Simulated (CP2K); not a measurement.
## Short convergence ladders for Sr (Fm-3m, 1 atom in the cell)

```
Sr
1.0
    4.28631     0.00000     0.00000
    2.14316     3.71205     0.00000
    2.14316     1.23735     3.49976
Sr
1
Direct
  0.00000   0.00000   0.00000
```

Base method: PBE, GPW, DZVP-MOLOPT-PBE-GTH basis, GTH-PBE potentials (POTENTIAL_UZH) run with CP2K.

Base settings: CUTOFF = 500 Ry; REL_CUTOFF = 50 Ry; SMEAR/METHOD = FERMI_DIRAC; ELECTRONIC_TEMPERATURE = 1160.45 K; KPOINTS/SCHEME = MACDONALD 4 4 4 0.125 0.125 0.125; XC_FUNCTIONAL = PBE; Sr/BASIS_SET = DZVP-MOLOPT-PBE-GTH-q10; Sr/POTENTIAL = GTH-PBE-q10; METHOD = GPW; EPS_DEFAULT = 1e-10.

**The k-point mesh at a smearing width of 0.3 eV**

In this ladder: ELECTRONIC_TEMPERATURE = 3481.36 K.

```csv
KPOINTS/SCHEME,free energy less the last step's (meV/atom),pressure (GPa)
MONKHORST-PACK 3 3 3,66.54,0.57
MACDONALD 4 4 4 0.125 0.125 0.125,-18.89,0.40
MONKHORST-PACK 5 5 5,2.37,0.38
MACDONALD 6 6 6 0.08333333333 0.08333333333 0.08333333333,0.90,0.37
MONKHORST-PACK 9 9 9,0.01,0.37
MACDONALD 10 10 10 0.05 0.05 0.05,-0.02,0.37
MONKHORST-PACK 13 13 13,0.00,0.37
MONKHORST-PACK 15 15 15,0.00,0.37
```

Coarsest KPOINTS/SCHEME that holds the free energy within 5 meV/atom of the last step, with all finer ones: MONKHORST-PACK 5 5 5; the step before is off by 19 meV/atom.

Coarsest KPOINTS/SCHEME that holds the pressure within 0.1 GPa of the last step, with all finer ones: MACDONALD 4 4 4 0.125 0.125 0.125; the step before is off by 0.19 GPa.

**The width of Methfessel-Paxton smearing**

In this ladder: SMEAR/METHOD = METHFESSEL_PAXTON; ELECTRONIC_TEMPERATURE = default; KPOINTS/SCHEME = MONKHORST-PACK 7 7 7.

Narrow widths need finer meshes than wide ones, so the last steps can hold mesh noise.

| SIGMA | free energy less the last step's (meV/atom) |
|---|---|
| 1 eV | 2.45 |
| 0.5 eV | -6.41 |
| 0.3 eV | -7.49 |
| 0.2 eV | -5.41 |
| 0.1 eV | -1.86 |
| 0.05 eV | 0.00 |

Widest SIGMA that holds the free energy within 5 meV/atom of the last step, with all finer ones: 0.1 eV; the step before is off by 5.4 meV/atom.

On the base run: the starting cell has typed, rounded lattice constants, without a prior relaxation at this level. Its lattice was rescaled by up to half a per cent. Values carry the incompleteness of an atom-centred basis. Without a gap this mesh is coarse (it stands for a supercell whose shortest vector is 17 Å).
